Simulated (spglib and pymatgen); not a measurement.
NaTl in Cmcm

Space group Cmcm (No. 63); a = 9.4027 Å, b = 7.9189 Å, c = 6.3388 Å, α = 90.00°, β = 90.00°, γ = 90.00°

```tsv
atom	site	symmetry	x	y	z
Na	8g	..m	0.1837	0.3228	0.2500
Tl	4a	2/m..	0.0000	0.0000	0.0000
Tl	4c	m2m	0.0000	0.6560	0.2500
```

Question: Describe the stacking of atomic layers parallel to (010) and the surface mesh of an ideal cut.

Answer: Surface mesh 6.339 Å × 9.403 Å, angle 90.0°, area 59.60 Å². The stacking repeats (up to a lateral shift) every 3.959 Å. Layers (atoms within 0.1 Å grouped), per mesh:

```csv
layer,height (Å),atoms,gap to next (Å)
1,0.00,Tl2,1.24
2,1.24,Tl,0.17
3,1.40,Na2,1.15
4,2.56,Na2,0.17
5,2.72,Tl,1.24
```

Structure: Materials Project mp-1078955, relaxed with DFT. Analysis: spglib and pymatgen, 0.01 Å.
